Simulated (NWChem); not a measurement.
Species: CH4O4Si; SMILES C(=O)O[SiH](O)O

```xyz
10

O     -0.4863     2.1341    -0.2945
C      0.6559     1.7584    -0.0759
O      1.0365     0.5149     0.2169
Si    -0.0331    -0.8611     0.3978
O     -1.5522    -0.3435     0.0086
O      0.5153    -2.0838    -0.5744
H      1.5334     2.4528    -0.1019
H      0.1807    -1.3256     1.7900
H     -1.5330     0.6376    -0.1467
H      0.2411    -2.0339    -1.5075
```
Atoms are numbered in this order, from 1.

Computed with NWChem. Pople sets run with spherical d functions. Medium grid unless said otherwise, to which SCAN and Minnesota functionals are sensitive. Coordinates come from a PBE-D3(BJ)/def2-SVP optimisation. B3LYP is NWChem's, with the RPA form of VWN correlation. Total energies of different functionals are on different scales.

```tsv
level	energy (Ha)	highest occupied level (eV)	orbital gap (eV)	dipole (D)
B3LYP/6-31G*	-631.0255	(withheld)	(withheld)	1.65
PBE/6-31G*	-630.4966	-6.90	5.39	1.56
PBE0/6-31G*	-630.5246	-8.66	8.25	1.67
M05-2X/6-31G*	-630.9646	-10.40	11.19	1.76
MN15-L/6-31G*	-630.6242	-7.66	6.74	1.72
LC-BLYP (range parameter 0.33 per bohr)/6-31G*	-630.1702	-10.85	12.71	1.70
MN15/6-31G*	-630.5388	-9.52	9.81	1.74
```

Task: Complete the blanks.

Result: 
- B3LYP/6-31G*, highest occupied level (eV): -8.34
- B3LYP/6-31G*, orbital gap (eV): 7.68
